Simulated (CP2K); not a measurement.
CP2K 2026.2, DFT, PBE, Gaussian and plane waves, DZVP-MOLOPT bases, GTH-PBE potentials: Cs2O2, atoms displaced (from the phase in space group 71, mp-7896), 4 atoms. Basis and mesh were picked for this test and aren't claimed converged.

```yaml
cell: 5.42, 5.42, 5.42 Å; 132.8, 107.1, 91.5°
distance_to_the_nearest_atom: 1.49 to 2.94 Å
task: scf
basis: O=DZVP-MOLOPT-SR-GTH-q6 Cs=DZVP-MOLOPT-SR-GTH-q9
GLOBAL/RUN_TYPE: ENERGY_FORCE
GLOBAL/PRINT_LEVEL: LOW
QS/METHOD: GPW
QS/EPS_DEFAULT: 1e-12
MGRID/CUTOFF: 400 Ry
MGRID/REL_CUTOFF: 50 Ry
SCF/SCF_GUESS: ATOMIC
SCF/EPS_SCF: 1e-06
SCF/MAX_SCF: 150
SCF/DIAGONALIZATION/ALGORITHM: STANDARD
SCF/ADDED_MOS: 6
SCF/SMEAR/METHOD: FERMI_DIRAC
SCF/SMEAR/ELECTRONIC_TEMPERATURE: [K] 300
KPOINTS/SCHEME: MONKHORST-PACK 4 4 4
KPOINTS/GAMMA_CENTERED: T
GLOBAL/PREFERRED_DIAG_LIBRARY: ELPA (default)
MGRID/NGRIDS: 4 (default)
basis_functions: 54
```

One run each.

All on 2 ranks. Base settings, kept where nothing else is said: SCF/MIXING/METHOD = BROYDEN_MIXING, SCF/MIXING/ALPHA = 0.4, SCF/MIXING/NBUFFER = 8, SCF/MIXING/BETA = 0.5 (default), SCF/MIXING/NSKIP = 0 (default), SCF/MIXING/NMIXING = 2 (default). The settings tried:
- SCF/MIXING/NBUFFER = 20
- SCF/MIXING/METHOD = MULTISECANT_MIXING
- the base settings
- SCF/MIXING/ALPHA = 0.02
- SCF/MIXING/ALPHA = 0.05
- SCF/MIXING/METHOD = KERKER_MIXING
- SCF/MIXING/BETA = 1
- SCF/MIXING/ALPHA = 0.8
- SCF/MIXING/BETA = 1.5
- SCF/MIXING/NBUFFER = 2
- SCF/MIXING/BETA = 2.5
- SCF/MIXING/ALPHA = 0.1
- SCF/MIXING/NSKIP = 2
- SCF/MIXING/NMIXING = 1

Predict which of these converge in the fewest SCF steps.

Fewest SCF steps, with those close behind: SCF/MIXING/ALPHA = 0.8 (14); the base settings (15); SCF/MIXING/NBUFFER = 20 (15); SCF/MIXING/NMIXING = 1 (15); SCF/MIXING/NSKIP = 2 (17). Most among those that reach the base run's result: SCF/MIXING/BETA = 2.5 (33); SCF/MIXING/METHOD = KERKER_MIXING (32). No count from: SCF/MIXING/METHOD = MULTISECANT_MIXING (unfinished when stopped at the time that we allowed, after 53 SCF steps). All the others converged.

| setting | SCF steps | end |
|---|---|---|
| SCF/MIXING/ALPHA = 0.8 | 14 | converged |
| the base settings | 15 | converged |
| SCF/MIXING/NBUFFER = 20 | 15 | converged |
| SCF/MIXING/NMIXING = 1 | 15 | converged |
| SCF/MIXING/NSKIP = 2 | 17 | converged |
| SCF/MIXING/BETA = 1 | 18 | converged |
| SCF/MIXING/NBUFFER = 2 | 19 | converged |
| SCF/MIXING/ALPHA = 0.1 | 20 | converged |
| SCF/MIXING/BETA = 1.5 | 21 | converged |
| SCF/MIXING/ALPHA = 0.05 | 23 | converged |
| SCF/MIXING/ALPHA = 0.02 | 23 | converged |
| SCF/MIXING/METHOD = KERKER_MIXING | 32 | converged |
| SCF/MIXING/BETA = 2.5 | 33 | converged |
